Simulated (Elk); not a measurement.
```xyz
2
Lattice="4.4652 0.0000 0.0000 0.0000 4.4652 0.0000 0.0000 0.0000 4.4652" Properties=species:S:1:pos:R:3 pbc="T T T"
Cs     0.0000     0.0000     0.0490
I      2.2326     2.2326     2.2326
```

Method of the run: PBEsol, all-electron FP-LAPW, Elk's shipped species files, default APW+lo basis in Elk.

The set-up and first iterations of an Elk log for CsI (P4mm, 2 atoms in the cell):

```
│ Elk code version 10.2.4 │

All units are atomic (Hartree, Bohr, etc.)

│ Ground-state run starting from atomic densities │

Lattice vectors :
   8.437937061       0.000000000       0.000000000
   0.000000000       8.437937061       0.000000000
   0.000000000       0.000000000       8.437937061

Unit cell volume      :    600.7708401
Brillouin zone volume :   0.4128865732

Muffin-tin inner radius fraction :   0.1000000000E-01

Nuclei treated as point charges

Species :    1 (Cs)
 parameters loaded from : Cs.in
 name : caesium
 nuclear charge    :   -55.00000000
 electronic charge :    55.00000000
 atomic mass :    242271.8144
 muffin-tin radius :    2.800000000
 number of radial points in muffin-tin :    697
 atomic positions (lattice), magnetic fields (Cartesian) :
   1 :   0.00000000  0.00000000  0.00000000    0.00000000  0.00000000  0.00000000

Species :    2 (I)
 parameters loaded from : I.in
 name : iodine
   [... lines left out ...]

Muffin-tin radius times maximum |G+k| :    7.000000000
 using average radius
Maximum |G+k| for APW functions       :    2.592592593
Maximum (1/2)|G+k|²                   :    3.360768176
Maximum |G| for potential and density :    12.00000000
 potential will be trimmed for |G| > 2 gkmax
Constant for pseudocharge density :    8
Radial integration step length :    4

G-vector grid sizes :     35    35    35
Number of G-vectors :    17461

Maximum angular momentum used for
 APW functions                      :    8
 outer part of muffin-tin           :    6
 inner part of muffin-tin           :    1

Total nuclear charge    :   -108.0000000
Total core charge       :    72.00000000
Total valence charge    :    36.00000000
Total excess charge     :    0.000000000
Total electronic charge :    108.0000000

Effective Wigner radius, rₛ :    1.099171587

Number of empty states         :    8
Total number of valence states :   26
Total number of core states    :   72

Total number of local-orbitals :   33

Exchange-correlation functional :     22     0     0
 PBEsol, Phys. Rev. Lett. 100, 136406 (2008)
 gradient requirement :    1
 generalised gradient approximation (GGA)

Smearing type :    3
 Fermi-Dirac
Smearing width :   0.3674930000E-03
Effective electronic temperature (K) :    116.0451112

Mixing type :    3
 Broyden mixing, J. Phys. A: Math. Gen. 17, L317 (1984)

Kohn-Sham potential initialised from atomic data
│ Self-consistent loop started │
│ Loop number : 1 │
 total energy                :     -14912.3723173
│ Loop number : 2 │
 total energy                :     -14912.3214276
RMS change in Kohn-Sham potential (target) :   0.9550460915E-01 (  0.1000000000E-05)
Absolute change in total energy (target)   :   0.5088971528E-01 (  0.1000000000E-03)
│ Loop number : 3 │
 total energy                :     -14912.0012631
RMS change in Kohn-Sham potential (target) :   0.9154196720E-01 (  0.1000000000E-05)
Absolute change in total energy (target)   :   0.3328868709     (  0.1000000000E-03)
│ Loop number : 4 │
 total energy                :     -14909.0879236
RMS change in Kohn-Sham potential (target) :   0.6028333708E-01 (  0.1000000000E-05)
Absolute change in total energy (target)   :    2.996561275     (  0.1000000000E-03)
│ Loop number : 5 │
 total energy                :     -14905.7990475
RMS change in Kohn-Sham potential (target) :   0.2345879441E-01 (  0.1000000000E-05)
Absolute change in total energy (target)   :    4.038016394     (  0.1000000000E-03)
│ Loop number : 6 │
 total energy                :     -14905.5099676
RMS change in Kohn-Sham potential (target) :   0.2100195834E-01 (  0.1000000000E-05)
Absolute change in total energy (target)   :    1.298584033     (  0.1000000000E-03)
│ Loop number : 7 │
 total energy                :     -14901.8483374
RMS change in Kohn-Sham potential (target) :   0.2561655462E-01 (  0.1000000000E-05)
   [... lines left out ...]
```

Problem. How does the run end?

Solution. The run ended unconverged after 100 iterations. It gives no final result for the task that was set. The log goes on:

```
 total energy                :     -14901.5851946
RMS change in Kohn-Sham potential (target) :   0.2921829497E-01 (  0.1000000000E-05)
   [... lines left out ...]
RMS change in Kohn-Sham potential (target) :   0.7441039860     (  0.1000000000E-05)
Absolute change in total energy (target)   :    63.12941524     (  0.1000000000E-03)
│ Loop number : 98 │
 total energy                :     -14906.9926019
RMS change in Kohn-Sham potential (target) :   0.3643436017E-01 (  0.1000000000E-05)
Absolute change in total energy (target)   :    67.25097430     (  0.1000000000E-03)
│ Loop number : 99 │
 total energy                :     -14905.3773481
RMS change in Kohn-Sham potential (target) :   0.1874104086E-01 (  0.1000000000E-05)
Absolute change in total energy (target)   :    15.19748973     (  0.1000000000E-03)
│ Loop number : 100 │
Reached self-consistent loops maximum

Energies :
 Fermi                       :     0.872939889508E-01
 total energy                :     -14900.7073618

Density of states at Fermi energy :   0.2722506655E-06
 (states/Hartree/unit cell)

Estimated indirect band gap :   0.1468628926
 from k-point      1 to k-point      1
Estimated direct band gap   :   0.1468628926
 at k-point      1

Charges :
 core                        :    72.00000000
 valence                     :    36.00000000
 interstitial                :    4.036299380
 muffin-tins (core leakage)
  species :    1 (Cs)
   atom    1                 :    52.99675557     (  0.1255937094E-04)
  species :    2 (I)
   atom    1                 :    50.96694505     (  0.2030937309E-03)
 total in muffin-tins        :    103.9637006
 total calculated charge     :    107.9938729
 total charge                :    108.0000000
 error                       :   0.6127142226E-02

│ Self-consistent loop stopped │
```

The starting cell has typed, rounded lattice constants, without a prior relaxation at this level. Its lattice was rescaled by up to half a per cent. One atom was moved a little off its site on purpose. For this run, on top of that: lattice scaled by 0.98. Spin-orbit coupling is off. Values depend on the basis (sphere radii, cutoffs, local orbitals), which need not be converged.

The run was DFT, PBEsol, all-electron FP-LAPW, Elk's shipped species files, default APW+lo basis. Main settings of its input:

- xctype: 22
- swidth: 0.000367493 Ha
- ngridk: 3 3 3
- maxscl: 100
